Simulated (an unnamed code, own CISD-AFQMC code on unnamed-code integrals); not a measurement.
CH2OS, SMILES `OC=S` (H–O–C–S torsion 0°) (charge 0, multiplicity 1).

Cartesian coordinates (Å):
```xyz
5

O      0.9810     0.1747     0.2565
C     -0.3322     0.2020     0.1021
S     -1.2134    -0.8350    -0.7650
H      1.3195    -0.5832    -0.2470
H     -0.7549     1.0415     0.6534
```
Charge 0, spin multiplicity 1.

Frozen-core correlation energies in cc-pVTZ at a geometry from PBE0-D3(BJ)/def2-TZVP, on an HF energy of -511.47079 Ha (<S^2> = 0.00). Wave-function levels are from the unnamed code, the walk from an own CISD-AFQMC code on the unnamed code integrals (time step 0.005/Ha, trial state from CCSD amplitudes, largest double 0.10).

```csv
level,correlation energy (mHa)
MP2,-570.4
CCSD,-588.8
CCSD(T),-617.0
```

What correlation energy does phaseless AFQMC give, and where does it lie among these levels?

-618.1 ± 0.4 mHa (one standard error). AFQMC minus each level: MP2 -47.6 mHa, CCSD -29.3 mHa, CCSD(T) -1.1 mHa.
